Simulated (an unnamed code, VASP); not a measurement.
# Cross-check of TaSeO (2H-TaOSe monolayer) between VASP and the unnamed code, part 2 of 2

Wanted: the spread between two codes on one cell, functional and k mesh. The structure shown is the start of the unnamed-code relaxation below; VASP solves that cell, so the two are compared at the walk's first step.

VASP 6.6.1 and the unnamed code.

So far: The starting structure; the unnamed code: relaxation, PBE with D3(BJ).

## 3. VASP: single point, PBE with D3(BJ), start cell

Level of this step: PBE with D3(BJ), spin-polarised from a ferromagnetic start; plane waves and PAW (Se, Ta_pv, O) (VASP).

The same cell, functional, mesh and smearing now go to VASP, with its own data sets.

Lines of VASP's logs that name or quote its potential files are left out.

INCAR reads:

```
SYSTEM = TaSeO
PREC = Accurate
ENCUT = 520
EDIFF = 1E-06
NELM = 200
ISMEAR = -1
SIGMA = 0.05
LREAL = .FALSE.
ALGO = Normal
GGA = PE
IVDW = 12
NBANDS = 20
ISPIN = 2
MAGMOM = 0.02 0.18 0.07
LASPH = .TRUE.
LMAXMIX = 4
LORBIT = 11
LWAVE = .FALSE.
LCHARG = .FALSE.
ISIF = 2
LDIPOL = .TRUE.
IDIPOL = 3
DIPOL = 0.5 0.5 0.504
LVHAR = .TRUE.
GGA_COMPAT = .FALSE.
NELMDL = -8
KPAR = 2
```

POSCAR reads:

```
TaSeO
1.0
    3.2470600000      0.0000000000      0.0000000000
   -1.6235300000      2.8120360000      0.0000000000
    0.0000000000      0.0000000000     37.3822860000
Se Ta O
1 1 1
Direct
    0.3333333926      0.6666667852      0.4574359096
    0.0000000000      0.0000000000      0.5112574710
    0.3333333926      0.6666667852      0.5425640904
```

KPOINTS reads:

```
Automatic mesh
0
Gamma
12 12 1
0 0 0
```

PAW data sets: Se, Ta_pv and O (PBE family, release 64).

Command:

```bash
$ mpirun -np 2 vasp_std
```

Numbers of over 12 decimals in the logs are rounded to 6 here.

What it wrote:

```text
[banner, memory and clock lines left out]
running    2 mpi-ranks, on    1 nodes
 distrk:  each k-point on    1 cores,    2 groups
 distr:  one band on    1 cores,    1 groups

 POSCAR found type information on POSCAR SeTaO
 POSCAR found :  3 types and       3 ions
 LDA part: xc-table for (Slater+PW92), standard interpolation
 POSCAR, INCAR and KPOINTS ok, starting setup
 FFT: planning ... GRIDC
 FFT: planning ... GRID_SOFT
 FFT: planning ... GRID
 WAVECAR not read
 entering main loop
       N       E                     dE             d eps       ncg     rms          rms(c)
DAV:   1     0.145015065619E+03    0.14502E+03   -0.96060E+03  1888   0.794E+02
DAV:   2    -0.618768759137E+01   -0.15120E+03   -0.14295E+03  2176   0.173E+02
DAV:   3    -0.269916663050E+02   -0.20804E+02   -0.20520E+02  2152   0.665E+01
DAV:   4    -0.274130314369E+02   -0.42137E+00   -0.41779E+00  2216   0.103E+01
DAV:   5    -0.274174914274E+02   -0.44600E-02   -0.44553E-02  1976   0.107E+00
DAV:   6    -0.274175568421E+02   -0.65415E-04   -0.65410E-04  2056   0.134E-01
DAV:   7    -0.274175585751E+02   -0.17331E-05   -0.17332E-05  2088   0.213E-02
DAV:   8    -0.274175586292E+02   -0.54082E-07   -0.53885E-07  1928   0.370E-03    0.164E+01
DAV:   9    -0.247825238411E+02    0.26350E+01   -0.17543E+01  1728   0.259E+01    0.799E+00
DAV:  10    -0.242800215949E+02    0.50250E+00   -0.52113E+00  1812   0.120E+01    0.501E+00
DAV:  11    -0.241285346987E+02    0.15149E+00   -0.12654E+00  1828   0.666E+00    0.112E+00
DAV:  12    -0.240667282443E+02    0.61806E-01   -0.23965E-01  1936   0.203E+00    0.545E-01
DAV:  13    -0.240109666007E+02    0.55762E-01   -0.51521E-02  1868   0.952E-01    0.475E-01
DAV:  14    -0.239600650633E+02    0.50902E-01   -0.14189E-02  1896   0.502E-01    0.364E-01
[...]
DAV:  28    -0.241524243940E+02   -0.11737E-02   -0.25480E-06  1868   0.917E-03    0.270E-03
DAV:  29    -0.241526118690E+02   -0.18747E-03   -0.58257E-07  1608   0.435E-03    0.174E-03
DAV:  30    -0.241526944260E+02   -0.82557E-04   -0.53409E-07  1672   0.411E-03    0.872E-04
DAV:  31    -0.241527203749E+02   -0.25949E-04   -0.14955E-07  1528   0.217E-03    0.560E-04
DAV:  32    -0.241527370183E+02   -0.16643E-04   -0.16431E-07  1528   0.191E-03    0.400E-04
DAV:  33    -0.241527402672E+02   -0.32488E-05   -0.28780E-08  1364   0.105E-03    0.240E-04
DAV:  34    -0.241527438510E+02   -0.35838E-05   -0.32659E-08  1428   0.868E-04    0.165E-04
DAV:  35    -0.241527447918E+02   -0.94079E-06   -0.16982E-08  1432   0.578E-04
   1 F= -.24802938E+02 E0= -.24796584E+02  d E =-.127082E-01  mag=     0.7433
```

OUTCAR, selected parts (step 3):

```text
ion  position               nearest neighbor table
   1  0.333  0.667  0.457-   2 2.75   2 2.75   2 2.75
   2  0.000  0.000  0.511-   3 2.21   3 2.21   3 2.21   1 2.75   1 2.75   1 2.75
   3  0.333  0.667  0.543-   2 2.21   2 2.21   2 2.21

  LATTYP: Found a hexagonal cell.
 ALAT       =     3.2470600000
 C/A-ratio  =    11.5126563722

 Subroutine GETGRP returns: Found  6 space group operations
 (whereof  6 operations were pure point group operations)

The static configuration has the point symmetry C_3v.

 Found     19 irreducible k-points:

   k-points           NKPTS =     19   k-points in BZ     NKDIM =     19   number of bands    NBANDS=     20

   dimension x,y,z NGX =    24 NGY =   24 NGZ =  280
   dimension x,y,z NGXF=    48 NGYF=   48 NGZF=  560

   ENCUT  =  520.0 eV  38.22 Ry    6.18 a.u.   6.04  6.04 69.51*2*pi/ulx,y,z

   NELECT =      23.0000    total number of electrons

 k-points in reciprocal lattice and weights: Automatic mesh
   0.00000000  0.00000000  0.00000000       0.007
   0.08333333  0.00000000  0.00000000       0.042
   0.16666667  0.00000000  0.00000000       0.042
   0.25000000  0.00000000  0.00000000       0.042
   0.33333333  0.00000000  0.00000000       0.042
   0.41666667  0.00000000  0.00000000       0.042
   0.50000000  0.00000000  0.00000000       0.021
   0.08333333  0.08333333  0.00000000       0.042
   0.16666667  0.08333333  0.00000000       0.083
[...]
0.33333333  0.25000000  0.00000000       0.083
   0.33333333  0.33333333  0.00000000       0.014

 dipolmoment           0.000000      0.000000      0.062382 electrons x Angstroem

 average (electrostatic) potential at core
       1 -62.1707       2 -47.9317       3 -79.9910

 E-fermi :  -4.0354

 spin component 1
 k-point     1 :       0.0000    0.0000    0.0000
  band No.  band energies     occupation
    ...
      7      -8.4878      1.00000
      8      -8.4878      1.00000
      9      -7.1934      1.00000
     10      -4.3142      0.99623
     11      -4.3142      0.99623
     12      -3.6309      0.00031
     13      -1.2954      0.00000
     14      -1.2953      0.00000
     15      -1.1702      0.00000
     16      -0.8706      0.00000
    ...

 k-point     2 :       0.0833    0.0000    0.0000
  band No.  band energies     occupation
    ...
      7      -8.6341      1.00000
      8      -8.4558      1.00000
      9      -7.0936      1.00000
     10      -4.7160      1.00000
     11      -4.3847      0.99908
     12      -3.6432      0.00039
     13      -1.6916      0.00000
     14      -1.3806      0.00000
     15      -1.1664      0.00000
     16      -0.7053      0.00000
    ...

 k-point     3 :       0.1667    0.0000    0.0000
  band No.  band energies     occupation
    ...
      7      -8.9024      1.00000
      8      -8.3834      1.00000
      9      -6.9220      1.00000
     10      -5.6363      1.00000
     11      -4.5340      0.99995
     12      -3.9575      0.17394
     13      -2.0118      0.00000
     14      -1.4965      0.00000
     15      -1.1874      0.00000
     16      -0.3671      0.00000
    ...

 k-point     4 :       0.2500    0.0000    0.0000
  band No.  band energies     occupation
    ...
      8      -8.3222      1.00000
      9      -7.0580      1.00000
     10      -6.5088      1.00000
     11      -4.6668      1.00000
     12      -4.4348      0.99966
     13      -2.1733      0.00000
     14      -1.4949      0.00000
     15      -0.8127      0.00000
     16      -0.0255      0.00000
     17       0.4805      0.00000
    ...

 k-point     5 :       0.3333    0.0000    0.0000
  band No.  band energies     occupation
    ...
      8      -8.3035      1.00000
      9      -8.0117      1.00000
     10      -6.5336      1.00000
     11      -4.7529      1.00000
     12      -4.7272      1.00000
     13      -2.1201      0.00000
     14      -1.2983      0.00000
     15      -0.5515      0.00000
     16       0.2081      0.00000
     17       1.1763      0.00000
    ...

 k-point     6 :       0.4167    0.0000    0.0000
  band No.  band energies     occupation
    ...
      8      -8.3471      1.00000
      9      -8.3142      1.00000
     10      -6.4484      1.00000
     11      -4.8040      1.00000
     12      -4.7526      1.00000
     13      -1.9276      0.00000
     14      -0.9788      0.00000
     15      -0.6156      0.00000
     16       0.2859      0.00000
     17       1.8264      0.00000
    ...

 Edisp (eV)   -0.65019

  Total      -4.10903    -4.10903    -8.48607     0.00000     0.00000     0.00000
  in kB     -19.28736   -19.28735   -39.83276     0.00000     0.00000     0.00000
  external pressure =      -26.14 kB  Pullay stress =        0.00 kB

  energy-cutoff  :      520.00
  volume of cell :      341.33
      direct lattice vectors                 reciprocal lattice vectors
     3.247060000  0.000000000  0.000000000     0.307970903  0.177807112  0.000000000
    -1.623530000  2.812036000  0.000000000     0.000000000  0.355614224  0.000000000
     0.000000000  0.000000000 37.382286000     0.000000000  0.000000000  0.026750638

 POSITION                                       TOTAL-FORCE (eV/Angst)
 -----------------------------------------------------------------------------------
     -0.00000      1.87469     17.10000         0.000000     -0.000000      2.764442
      0.00000      0.00000     19.11197         0.000000     -0.000000     -0.288214
     -0.00000      1.87469     20.28229        -0.000000      0.000000     -2.476228
 -----------------------------------------------------------------------------------
    total drift:                               -0.000000     -0.000510      0.000151

  FREE ENERGIE OF THE ION-ELECTRON SYSTEM (eV)
  ---------------------------------------------------
  free  energy   TOTEN  =       -24.8029379245 eV

  energy  without entropy=      -24.7902297422  energy(sigma->0) =      -24.79658383

 vacuum level on the upper side and lower side of the slab         2.091         0.855

 total charge
# of ion       s       p       d       tot
------------------------------------------
    1        1.484   2.273   0.043   3.799
    2        0.264   6.157   2.137   8.558
    3        1.572   3.345   0.000   4.916
--------------------------------------------------
tot          3.320  11.774   2.180  17.274

 magnetization (x)
# of ion       s       p       d       tot
------------------------------------------
    1        0.001   0.020   0.001   0.023
    2        0.006   0.017   0.380   0.404
    3        0.001   0.071   0.000   0.072
--------------------------------------------------
tot          0.009   0.109   0.382   0.499

[... 6 further parts left out ...]
```

## 4. Side by side

Known differences besides the potentials themselves: VASP starts from the moments at which the unnamed code ended; the unnamed code cuts the interaction across the vacuum, VASP repeats the sheet with a dipole correction (LDIPOL); the data sets hold 35 valence electrons in the unnamed code (on its PAW soft_1 files) and 23 in VASP; the cutoff is 420 eV in the unnamed code and 520 eV in VASP. Total energies have different zeros and are not compared.

Forces (eV/Å; atoms numbered as in POSCAR):

```tsv
atom	unnamed code x, y, z	VASP x, y, z
Se1	0.000, 0.000, 2.784	0.000, 0.000, 2.764
Ta2	0.000, 0.000, -0.266	0.000, 0.000, -0.288
O3	0.000, 0.000, -2.518	0.000, 0.000, -2.476
```

The forces differ by 17 meV/Å r.m.s., which is 1.4 % of the r.m.s. force of 1.241 eV/Å (both taken over all components). Moments aren't recorded for both runs of this pair, so they may hold unlike magnetic states. Where the cell holds vacuum, a pressure given here is an average over it and none of the material.

## 5. Summary of results

| Quantity | Value |
| --- | --- |
| r.m.s. force difference (single point, PBE with D3(BJ), start cell) | 1.4 % of the r.m.s. force |

In words: The r.m.s. force difference is 1.4 % of the r.m.s. force (single point, PBE with D3(BJ), start cell), within the 3 % picked in this series as the mark of a large difference. The data sets hold unlike numbers of valence electrons (35 in the unnamed code and 23 in VASP), so part of the differences may come from the potentials. How closely two codes agree says nothing of how well the functional describes the real material.

[Lines on the potential files, build, host, timing and source positions are cut from VASP's logs without a mark.]

[Logs are printed without paths, hosts, clocks, repeated set-up lines and the standing remarks that a program may print on its own settings, such as how far it seeks lower states.]

[Hosts, paths, dates, database ids (printed as entryN), source tags and the programs' standing remarks are cut or masked in the printed files.]

[VASP runs that did not converge can be left out without a line of their own.]
